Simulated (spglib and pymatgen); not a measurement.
Film: NdCo4B, P6/mmm (No. 191), a = b = 5.0996 Å, c = 6.8357 Å, α = β = 90.00°, γ = 120.00°.

Substrate: TiO2, P4₂/mnm (No. 136), a = b = 4.5998 Å, c = 2.9592 Å, α = β = γ = 90.00°; face (100).

Question: How well do low-index faces of NdCo4B match TiO2 (100)? Give a small common cell within about 3 % in length and 1 % in angle.

Answer: Several could match; the one computed here: lattice matching after Zur and McGill, cells up to 250 Å², about 3 % in length and 1 % in angle, strain as put on the film; geometry alone, chemistry at the interface ignored.

| film face | film meshes | substrate meshes | area (Å²) | side 1 (Å) | side 2 (Å) | angle (°) | strain 1 (%) | strain 2 (%) |
|---|---|---|---|---|---|---|---|---|
| (001) | none | – | – | – | – | – | – | – |
| (100) | none | – | – | – | – | – | – | – |
| (110) | 2 | 9 | 122.5 | 8.88 | 13.80 | 90.0 | +0.5 | +0.9 |
| (101) | 6 | 18 | 245.0 | 10.00 | 24.65 | 83.7 | -2.0 | +0.4 |

TiO2: The structure is the DFT-relaxed one (GGA, GGA+U or r2SCAN) of Materials Project entry mp-2657.

Structure: Materials Project mp-3689, relaxed with DFT. By spglib and pymatgen, symprec 0.01 Å.
